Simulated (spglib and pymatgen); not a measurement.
Simulated powder pattern, Co Kα, λ = 1.79026 Å (kinematic, ideal powder, no thermal factors, no anomalous dispersion; the 14 strongest lines at most, above 1 %, up to 2θ = 90°):

| 2θ (°) | I/Imax (%) |
|---|---|
| 20.13 | 33 |
| 21.06 | 92 |
| 26.25 | 45 |
| 33.30 | 100 |
| 35.80 | 37 |
| 42.88 | 29 |
| 43.36 | 43 |
| 49.26 | 17 |
| 52.78 | 19 |
| 54.01 | 22 |
| 56.66 | 38 |
| 58.61 | 11 |
| 64.94 | 29 |
| 69.67 | 12 |

Question: To which candidate does the pattern belong?
A) Al2HgS4, I-4 (No. 82), a = b = 5.5758 Å, c = 10.2460 Å, α = β = γ = 90.00°
B) Hg3(SCl)2, I2₁3 (No. 199), a = b = c = 9.0700 Å, α = β = γ = 90.00°
C) Al2HgSe4, Fd-3m, origin choice 1 (No. 227), a = b = c = 10.8535 Å, α = β = γ = 90.00°
D) Mg(AlS2)2, R-3m, hexagonal axes (No. 166), a = b = 3.7152 Å, c = 38.8834 Å, α = β = 90.00°, γ = 120.00°

Answer: A, Al2HgS4, I-4 (No. 82), a = b = 5.5758 Å, c = 10.2460 Å, α = β = γ = 90.00°

Other candidates: Hg3(SCl)2, DFT-relaxed, Materials Project mp-23418; Mg(AlS2)2, DFT-relaxed, Materials Project mp-16755; Al2HgSe4, DFT-relaxed, Materials Project mp-1103510.

Coordinates from mp-7906 of the Materials Project (computed, not measured). By spglib and pymatgen, symprec 0.01 Å.
